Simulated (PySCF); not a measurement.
Gas-phase reaction: 3 In(CH₃)₃ + 3 C₂H₂ (acetylene) ⇌ 3 InCH₃ + 4 C₃H₆ (propylene)

Method: PySCF energies plus ideal-gas RRHO corrections (1 bar). † marks an energy on the PBE0/def2-TZVP geometry and frequencies; other levels use their own. MP2 and CCSD(T) freeze the core. All species are closed-shell singlets. B3LYP is the form with VWN-RPA correlation. In: scalar-relativistic def2 core potential, no spin-orbit coupling. Methyl groups turn as free rotors in In(CH₃)₃. InCH₃: computed as isolated molecules; such fragments, hydroxides, amides, oligomers or adducts are transient or little studied in the gas. MP2 isn't extrapolated to the basis-set limit; its ΔH°(298 K) is -370.3 kJ in def2-SVP and -304.4 kJ in def2-TZVPP. CCSD(T) isn't extrapolated to the basis-set limit. The harmonic model lacks anharmonicity and excited electronic states, which grow with temperature; levels with a mode under 35 cm⁻¹ are left out. Internal rotation in C₃H₆ (propylene) is treated as a harmonic vibration of one conformer, which makes the entropy rough. Soft modes under 120 cm⁻¹ make the harmonic entropy rough for In(CH₃)₃.

| level | ΔE electronic, kJ | ΔH°(298 K), kJ | ΔS°(298 K), J/K | ΔG°(1000 K), kJ |
|---|---|---|---|---|
| B3LYP/def2-TZVP† | -507 | -459 | 122 | -555 |
| CCSD(T)/def2-SVP† | -499 | -450 | 122 | -547 |
| HF/def2-TZVP† | -504 | -455 | 122 | -552 |
| M06-2X/def2-TZVP† | -416 | -368 | 122 | -464 |
| MP2/def2-TZVPP† | -353 | -304 | 122 | -401 |
| PBE/def2-SVP | -561 | -518 | 120 | -613 |
| PBE/def2-TZVP† | -488 | -440 | 122 | -536 |
| PBE0/def2-SVP† | -560 | -512 | 122 | -608 |
| r2SCAN/def2-TZVP† | -445 | -397 | 122 | -493 |
| LDA/def2-TZVP† | -482 | -434 | 122 | -530 |
| ωB97X-V/def2-TZVP† | -419 | -370 | 122 | -467 |
ΔH° is lowest at PBE/def2-SVP and highest at MP2/def2-TZVPP†. No reference value is set beside these.
